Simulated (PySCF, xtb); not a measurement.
Be3, SMILES [Be]1[Be][Be]1.

Harmonic wavenumbers (cm⁻¹) from GFN2-xTB in xtb at its own minimum, in rising order: 347, 347, 539.

Problem. What does B3LYP-D3(BJ)/def2-TZVPD in PySCF give at its own minimum? (An estimate is asked for; the answer gives what the named calculation found.)

Solution. 442, 442, 482. Paired by order, the mean absolute difference is 83 cm⁻¹ and the zero-point energies are 1.8 and 2.0 kcal/mol.
